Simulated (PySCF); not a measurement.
Gas-phase reaction: Ga(OH)₃ + GaH ⇌ 2 GaOH + H₂O

Computed with PySCF (xtb for GFN2) and rigid-rotor harmonic-oscillator thermochemistry at 1 bar. † marks an energy on the PBE0/def2-TZVP geometry and frequencies; other levels use their own. MP2 and CCSD(T) freeze the core. All species are closed-shell singlets. Ga: all electrons, no relativistic terms. Ga(OH)₃, GaH, GaOH: computed as isolated molecules; such fragments, hydroxides, amides, oligomers or adducts are transient or little studied in the gas. MP2 isn't extrapolated to the basis-set limit. CCSD(T) isn't extrapolated to the basis-set limit. Warning, point group unlike the PBE0 one: GaOH (GFN2-xTB).

```csv
level,"ΔH°(298 K), kJ"
BLYP/def2-TZVP†,-55
CCSD(T)/def2-TZVPP†,___
GFN2-xTB,-153
MP2/def2-SVP†,26
PBE/def2-TZVP†,-30
PBE0/def2-SVP†,1
PBE0/def2-TZVP,___
LDA/def2-TZVP†,___
ωB97M-V/def2-TZVP†,___
ωB97X-V/def2-TZVP†,2
```

Problem. What belongs in the gaps?

Solution. 
- CCSD(T)/def2-TZVPP†, ΔH°(298 K), kJ: 3
- PBE0/def2-TZVP, ΔH°(298 K), kJ: -14
- LDA/def2-TZVP†, ΔH°(298 K), kJ: -4
- ωB97M-V/def2-TZVP†, ΔH°(298 K), kJ: -17
